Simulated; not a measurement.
## Input and output of a self-consistent single point for SrYSi₄N₇ (P1, 26 atoms in the cell) (unnamed code)

Level of theory: LDA (PW92), default PAW files made with PBE (plane waves; the unnamed code).

Input:

Input for the unnamed code:
```yaml
crystal:
  lattice:
    - [5.99700000, 0.00000000, 0.00000000]
    - [-2.99850000, 5.19355400, 0.00000000]
    - [0.00000000, 0.00000000, 9.65900000]
  atoms:
    - { symbol: N, position: [0.03104800, 0.51468200, 0.09873200] }
    - { symbol: N, position: [0.51267500, 0.02900700, 0.59778400] }
    - { symbol: N, position: [0.48569000, 0.51159800, 0.09594500] }
    - { symbol: N, position: [0.97794200, 0.48725000, 0.59950400] }
    - { symbol: N, position: [0.49213600, 0.97481100, 0.09588000] }
    - { symbol: N, position: [0.51009100, 0.48385200, 0.59748000] }
    - { symbol: N, position: [0.00272300, -0.00142300, 0.12328100] }
    - { symbol: N, position: [0.00413000, 0.00416100, 0.62189600] }
    - { symbol: N, position: [0.84543300, 0.69944700, 0.37085900] }
    - { symbol: N, position: [0.15571100, 0.85721800, 0.87376400] }
    - { symbol: N, position: [0.29750200, 0.14709700, 0.37302800] }
    - { symbol: N, position: [0.15093100, 0.30308600, 0.87255700] }
    - { symbol: N, position: [0.84163400, 0.14816200, 0.37308400] }
    - { symbol: N, position: [0.69825800, 0.84965200, 0.87159400] }
    - { symbol: Si, position: [0.17011100, 0.34510100, 0.04773000] }
    - { symbol: Si, position: [0.82475700, 0.16963000, 0.54861800] }
    - { symbol: Si, position: [0.65349000, 0.82265500, 0.04747000] }
    - { symbol: Si, position: [0.82189400, 0.65168100, 0.54718600] }
    - { symbol: Si, position: [0.17466200, 0.82837900, 0.04768300] }
    - { symbol: Si, position: [0.34936100, 0.16986900, 0.54651900] }
    - { symbol: Y, position: [0.32903700, 0.66396300, 0.73526400] }
    - { symbol: Y, position: [0.66820300, 0.33266500, 0.23924100] }
    - { symbol: Sr, position: [0.33975800, 0.67265600, 0.36995300] }
    - { symbol: Sr, position: [0.66579400, 0.33649100, 0.86764500] }
    - { symbol: Si, position: [-0.00407100, -0.00966800, 0.30996200] }
    - { symbol: Si, position: [0.00110000, 0.00797900, 0.81294300] }
basis:
  ecutwfc: 30.9 Ry
kpoints:
  mp_grid:
    grid: [4, 4, 2]
hamiltonian:
  xc: lda
  pseudopotentials:
    kind: paw
scf:
  occupations:
    method: methfessel_paxton
    width: 0.0073 Ry
output:
  forces: true
  eigenvalues: true
  stress: true
```

Output, abridged:

```
WARN dft: RAYON_NUM_THREADS=1 ignored (pool sized by the plan → 1); use --threads N
Pseudopotentials: kind: paw
Pseudopotential: N, paw, valence charge 5
Pseudopotential: Si, paw, valence charge 4
Pseudopotential: Y, paw, valence charge 11
Pseudopotential: Sr, paw, valence charge 10
Crystal: 26 atoms, lattice volume = 300.837 Å³
Basis set: ecut = 420.4159175005146 eV, 5823 PW (Γ)
Bands: 98, of which v1, the nominal top of the filled ones, is band 72 counted from 1 (71 counted from 0)
Symmetry: 1 space group operations
Space group: P1 (ITA 1), of the structure as read, at distance tolerance 6.7e-5 Å
k-points: 20 of 32 (time reversal used)
PAW frozen core: N, regenerated for the run's functional, and the local potential with it
PAW frozen core: Si, regenerated for the run's functional, and the local potential with it
PAW frozen core: Y, regenerated for the run's functional, and the local potential with it
PAW frozen core: Sr, regenerated for the run's functional, and the local potential with it
Initial density: superposition of atomic densities (neutral atoms: chi_scale 0, normalization atom), corrected by the library's trained network
Initial wavefunctions: pseudopotential atomic-orbital guess
Eigensolver: davidson
Functional: x = slater, c = lda
SCF iter   1: F=—  HF=-24520.401722 eV  |F-HF|=—  |Δ(HF+E_count)|=         —  Δρ=1.12e-2  dr2=4.15e-1  ethr=1.77e-3  ⟨swp⟩=11.8  Hψ=11706  notcnv=0  defer=14
all-band conjugate gradients solve this SCF's bands
preconditioner: auto → Resta (q_TF=auto, 2.413 Å⁻¹)
SCF iter   2: F=—  HF=-24520.290003 eV  |F-HF|=—  |Δ(HF+E_count)|=   1.12e-1  S|Δr|=    0.00e0  Δρ=3.75e-3  dr2=2.74e-2  ethr=2.88e-4  ⟨swp⟩=2.0  Hψ=3072  notcnv=0  defer=169
SCF iter   3: F=—  HF=-24520.282693 eV  |F-HF|=—  |Δ(HF+E_count)|=   7.31e-3  S|Δr|=    0.00e0  Δρ=1.72e-3  dr2=7.78e-3  ethr=1.90e-5  ⟨swp⟩=1.0  Hψ=1572  notcnv=0  defer=169
SCF iter   4: F=—  HF=-24520.280009 eV  |F-HF|=—  |Δ(HF+E_count)|=   2.68e-3  S|Δr|=    0.00e0  Δρ=2.76e-4  dr2=2.15e-4  ethr=5.40e-6  ⟨swp⟩=2.0  Hψ=2293  notcnv=0  defer=169
SCF iter   5: F=—  HF=-24520.279983 eV  |F-HF|=—  |Δ(HF+E_count)|=   2.61e-5  S|Δr|=    0.00e0  Δρ=1.67e-4  dr2=8.73e-5  ethr=1.50e-7  ⟨swp⟩=2.0  Hψ=2803  notcnv=0  defer=169
SCF iter   6: F=—  HF=-24520.280225 eV  |F-HF|=—  |Δ(HF+E_count)|=   2.42e-4  S|Δr|=    0.00e0  Δρ=2.12e-5  dr2=1.75e-6  ethr=6.07e-8  ⟨swp⟩=2.0  Hψ=2798  notcnv=0  defer=259
SCF iter   7: F=—  HF=-24520.280224 eV  |F-HF|=—  |Δ(HF+E_count)|=   4.48e-7  S|Δr|=    0.00e0  Δρ=6.84e-6  dr2=1.38e-7  ethr=1.21e-9  ⟨swp⟩=2.0  Hψ=2742  notcnv=0  defer=259
SCF iter   8: F=-24520.280224 eV  HF=-24520.280224 eV  |F-HF|=3.33e-8  |Δ(HF+E_count)|=   1.88e-8  S|Δr|=    0.00e0  Δρ=3.65e-6  dr2=4.05e-8  ethr=6.94e-11  ⟨swp⟩=12.8  Hψ=9843  notcnv=0
SCF 1 converged in 8 iterations: F = -24520.280224 eV  dr2 = 4.05e-8
SCF converged after 8 iterations
Stability not checked (fill_not_monotonic)
Free energy (F): -24520.280224 eV
Harris-Foulkes:  -24520.280224 eV  (|F-HF|=3.33e-8)
Internal energy: -24520.280224 eV  (E = F + TS)
E sigma→0 (E₀):  -24520.280224 eV
Fermi energy:    11.162683 eV
Step filling:    the computed levels leave a gap of 2.8449 eV = 28.6 smearing widths
--- Per-component energies (eV) ---
  E_band       = -67.229851
  E_kinetic    = 3349.662159
  E_local      = -5097.394998  (includes V_loc(G=0)·N_el)
  E_nonlocal   = 1382.324775
  E_hartree    = 1506.101827
  E_xc         = -1987.563932
  E_vxc        = -2201.321348  (∫ρ·V_xc dr)
  E_paw        = -16192.935721  (= ΣΔE_a)
  E_vpaw       = -512.704289  (= ΣTr[D̂ρ^β])
  E_aug_tail   = 0.001370  (compensation charges beyond the density's cutoff)
  E_ewald      = -7483.518410
  E_core_change = 3.042705  (= ΣΔE_core)
  E_smearing   = 0.000000  (= −TS)
  E_closure    = -0.000000  (closes the sum)
  Σ components = -24520.280224   (vs F -24520.280224, Δ=0.00e0)
--- Forces (eV/Å), atoms counted from 1 ---
  atom   1  N     -1.08464638    -0.08870413     0.50511908
  atom   2  N      0.78287759    -1.18446605     0.73575807
  atom   3  N      0.66962226    -0.66970260     0.52551589
  atom   4  N     -0.57565932     0.22286242    -0.30649343
  atom   5  N     -0.38674824     0.58825793     0.58386618
  atom   6  N     -0.33158447     0.44463451     0.23692306
   [... 15 lines left out ...]
  atom  22  Y     -0.16658614    -0.18868434    -0.37095989
  atom  23  Sr    -0.02878010    -0.14496032    -0.21402649
  atom  24  Sr    -0.03043681    -0.10135112     0.05351307
  atom  25  Si    -0.75454630     2.47174452     0.22084304
  atom  26  Si     0.49420730    -1.45311375    -0.59107654
  max |Σ_I F_I| component: 3.41e-5 eV/Å
--- Stress (GPa, compression-positive) ---
       -0.468227       0.256341       0.161273
        0.256341       1.232010      -0.095876
        0.161273      -0.095876       0.705367
  P = ⅓ Tr σ = 0.4897 GPa (4.897 kbar)
  The stress holds the Pulay correction. Without it, at fixed plane waves, as pw.x and ABINIT print it: P = -0.0364 GPa
--- Band table (eV; the first three rows and the last of 20) ---
  k-point 0: bands = ["-30.4209", "-30.4104", "-24.1585", "-24.0876", "-10.8554", "-10.8107", "-10.8038", "-10.7872", "-10.7834", "-10.7664", "-7.7635", "-7.2906", "-6.3354", "-6.3135", "-6.2737", "-6.2456", "-6.2251", "-6.1878", "-6.0404", [...]
  k-point 1: bands = ["-30.4209", "-30.4104", "-24.1585", "-24.0876", "-10.8394", "-10.8179", "-10.8086", "-10.7875", "-10.7858", "-10.7675", "-7.5862", "-7.5454", "-6.3381", "-6.3283", "-6.3125", "-6.2899", "-6.2509", "-6.2296", "-5.5088", [...]
  k-point 2: bands = ["-30.4209", "-30.4104", "-24.1585", "-24.0876", "-10.8454", "-10.8218", "-10.8061", "-10.7973", "-10.7889", "-10.7687", "-7.6197", "-7.1571", "-6.5011", "-6.3659", "-6.3285", "-6.2716", "-6.2504", "-6.2254", "-5.9224", [...]
  k-point 19: bands = ["-30.4208", "-30.4104", "-24.1584", "-24.0875", "-10.8421", "-10.8217", "-10.8138", "-10.7980", "-10.7940", "-10.7767", "-7.3192", "-7.2409", "-6.6156", "-6.5179", "-6.3632", "-6.3018", "-6.2836", "-6.2714", "-5.8115", [...]
```

The run converged in 8 iterations.

The starting cell comes from a database of published, mostly measured structures (it also holds non-ambient and calculated ones), without a prior relaxation at this level. Its atoms were displaced at random from the sites of space group no. 186. Forces in this geometry exceed 1 eV/Å. The unnamed code's pressure includes its estimate of the finite-basis (Pulay) stress. Without the estimate this run gives -0.04 GPa.
